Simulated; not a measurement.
Output of an unnamed-code run (abridged):

```
WARN dft: RAYON_NUM_THREADS=1 ignored (pool sized by the plan → 1); use --threads N
Pseudopotentials: kind: paw
Pseudopotential: Sc, paw, valence charge 11
Pseudopotential: Al, paw, valence charge 3
Crystal: 4 atoms, lattice volume = 68.303 Å³
Basis set: ecut = 420 eV, 1357 PW (Γ), exchange–correlation on 60×60×60 points (8 copies of the dense FFT grid, shifted against one another)
Bands: 14, of which v1, the nominal top of the filled ones, is band 10 counted from 1 (9 counted from 0)
Symmetry: 48 space group operations
Space group: Pm-3m (ITA 221), of the structure as read, at distance tolerance 4.1e-5 Å
k-points: 35 of 512
Initial density: superposition of atomic densities (chi_scale 0.1, normalization cell, long waves kept (reshape's long-wave potential 0.00 eV rms))
Initial wavefunctions: pseudopotential atomic-orbital guess
Eigensolver: davidson
Functional: x = pbe(κ = 0.804, μ = 0.2195149727645171), c = pbe(β = 0.06672455060314922)
SCF iter   1: F=—  HF=-3750.450395 eV  |F-HF|=—  |Δ(HF+E_count)|=         —  Δρ=2.59e-2  dr2=9.00e-1  ethr=3.10e-3  ⟨swp⟩=5.3  Hψ=2590  notcnv=0
all-band conjugate gradients solve this SCF's bands
preconditioner: auto → Kerker (q_TF=auto, 2.223 Å⁻¹)
SCF iter   2: F=—  HF=-3750.278901 eV  |F-HF|=—  |Δ(HF+E_count)|=   1.71e-1  Δρ=1.66e-2  dr2=2.79e-1  ethr=3.10e-3  ⟨swp⟩=2.0  Hψ=879  notcnv=0
SCF iter   3: F=—  HF=-3750.167458 eV  |F-HF|=—  |Δ(HF+E_count)|=   1.11e-1  Δρ=5.91e-3  dr2=4.04e-2  ethr=1.39e-3  ⟨swp⟩=3.0  Hψ=918  notcnv=0
SCF iter   4: F=—  HF=-3750.155740 eV  |F-HF|=—  |Δ(HF+E_count)|=   1.17e-2  Δρ=9.15e-4  dr2=3.51e-4  ethr=2.02e-4  ⟨swp⟩=2.1  Hψ=797  notcnv=0
SCF iter   5: F=—  HF=-3750.155656 eV  |F-HF|=—  |Δ(HF+E_count)|=   8.43e-5  Δρ=1.25e-4  dr2=1.29e-5  ethr=1.75e-6  ⟨swp⟩=2.6  Hψ=706  notcnv=0
SCF iter   6: F=—  HF=-3750.155589 eV  |F-HF|=—  |Δ(HF+E_count)|=   6.68e-5  Δρ=1.75e-5  dr2=1.89e-7  ethr=6.44e-8  ⟨swp⟩=2.3  Hψ=630  notcnv=0
SCF iter   7: F=-3750.155589 eV  HF=-3750.155589 eV  |F-HF|=4.87e-10  |Δ(HF+E_count)|=   3.40e-8  Δρ=2.52e-6  dr2=3.74e-9  ethr=5.00e-10  ⟨swp⟩=4.1  Hψ=1626  notcnv=0
the search or the solves at the SCF's close seem to have found levels that the self-consistency loop had missed (the run counts 1) …
SCF 1 converged in 7 iterations: F = -3750.155589 eV  dr2 = 3.74e-9
SCF converged after 7 iterations
Free energy (F): -3750.155589 eV
Harris-Foulkes:  -3750.155589 eV  (|F-HF|=4.87e-10)
Internal energy: -3750.111508 eV  (E = F + TS)
E sigma→0 (E₀):  -3750.133548 eV
Entropy (-TS):   -0.044081 eV (-11.020 meV/atom)
Fermi energy:    9.215120 eV
--- Per-component energies (eV) ---
  E_band       = -126.067291
  E_kinetic    = 279.099661
  E_local      = -1009.030554  (includes V_loc(G=0)·N_el)
  E_nonlocal   = 172.906226
  E_hartree    = 405.099631
  E_xc         = -200.389981
  E_vxc        = -195.029225  (∫ρ·V_xc dr)
  E_paw        = -2399.618872  (= ΣΔE_a)
  E_vpaw       = -184.211378  (= ΣTr[D̂ρ^β])
  E_aug_tail   = 0.000038  (compensation charges beyond the density's cutoff)
  E_ewald      = -998.177656
  E_smearing   = -0.044081  (= −TS)
  E_closure    = -0.000000  (closes the sum)
  Σ components = -3750.155589   (vs F -3750.155589, Δ=0.00e0)
--- Forces (eV/Å), atoms counted from 1 ---
  atom   1  Sc    -0.00000000     0.00000000     0.00000000
   [... zero for the other atoms too ...]
  max |Σ_I F_I| component: 1.88e-30 eV/Å
--- Stress (GPa, compression-positive) ---
        1.250348       0.000000       0.000000
        0.000000       1.250348       0.000000
       -0.000000       0.000000       1.250348
  P = ⅓ Tr σ = 1.2503 GPa (12.503 kbar)
  The stress holds the Pulay correction. Without it, at fixed plane waves, as pw.x and ABINIT print it: P = 1.2209 GPa
--- Band table (eV; the first three rows and the last of 35) ---
  k-point 0: bands = ["-39.7793", "-18.4803", "-18.4803", "-18.4803", "-0.8242", "6.5761", "6.5761", "7.3830", "7.3830", "7.3830", "10.4497", "10.4976", "10.4976", "10.4976"]
  k-point 1: bands = ["-39.7791", "-18.4850", "-18.4799", "-18.4799", "-0.6807", "5.5180", "6.6889", "7.4009", "7.4009", "8.0740", "10.4156", "10.4156", "10.5425", "11.0214"]
  k-point 2: bands = ["-39.7787", "-18.4964", "-18.4790", "-18.4790", "-0.2573", "4.0671", "7.0103", "7.4402", "7.4402", "8.8729", "10.2730", "10.2730", "10.6566", "11.6214"]
  k-point 34: bands = ["-39.7757", "-18.5038", "-18.5038", "-18.5038", "4.3999", "4.3999", "4.3999", "4.7283", "6.2392", "6.2392", "6.2392", "10.1507", "11.8129", "11.8129"]
```

The structure:

```xyz
4
Lattice="4.0877 0.0000 0.0000 0.0000 4.0877 0.0000 0.0000 0.0000 4.0877" Properties=species:S:1:pos:R:3 pbc="T T T"
Sc     0.0000     0.0000     0.0000
Al     0.0000     2.0438     2.0438
Al     2.0438     0.0000     2.0438
Al     2.0438     2.0438     0.0000
```

### Question
What input produced this log?

### Answer
Other spellings and defaults could give the same log, and not every line can be read from it. The input that was run (DFT, PBE, plane waves, PAW files):

Input for the unnamed code:
```yaml
crystal:
  lattice:
    - [4.087700, 0.000000, 0.000000]
    - [0.000000, 4.087700, 0.000000]
    - [0.000000, 0.000000, 4.087700]
  atoms:
    - { symbol: Sc, position: [0.000000, 0.000000, 0.000000] }
    - { symbol: Al, position: [0.000000, 0.500000, 0.500000] }
    - { symbol: Al, position: [0.500000, 0.000000, 0.500000] }
    - { symbol: Al, position: [0.500000, 0.500000, 0.000000] }
basis:
  ecutwfc: 420.0 eV
kpoints:
  mp_grid:
    grid: [8, 8, 8]
hamiltonian:
  xc: pbe
  pseudopotentials:
    paw: { folder: ./paw }
    kind: paw
scf:
  occupations:
    method: fermi_dirac
    width: 0.1 eV
output:
  forces: true
  eigenvalues: true
  stress: true
```

The starting cell has typed, rounded lattice constants, without a prior relaxation at this level. Its lattice was rescaled by up to half a per cent. The unnamed code's pressure includes its estimate of the finite-basis (Pulay) stress.

The unnamed code is an electronic-structure program.
